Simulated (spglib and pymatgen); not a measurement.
## HoHO$_{2}$ structure problem

HoHO2: orthorhombic, a = 3.4857 Å, b = 4.8485 Å, c = 5.4639 Å, α = 90.00°, β = 90.00°, γ = 90.00°.

Task: Compute d for (230) and (-1 3 2) and their interplanar angle.

Result: d(230) = 1.185 Å, d(-1 3 2) = 1.292 Å, angle between normals 70.5°; both lie in the zone [6 -4 9].

Task: Compute d for (312) and (-1 0 2) and their interplanar angle.

Result: d(312) = 1.044 Å, d(-1 0 2) = 2.150 Å, angle between normals 104.7°; both lie in the zone [2 -8 1].

Task: Give the spacings of the planes (331) and (3 3 -1) and the angle between them.

Result: d(331) = 0.930 Å, d(3 3 -1) = 0.930 Å, angle between normals 19.6°; both lie in the zone [-1 1 0].

Structure: Materials Project mp-755543, relaxed with DFT. (spglib and pymatgen; tolerance 0.01 Å.)
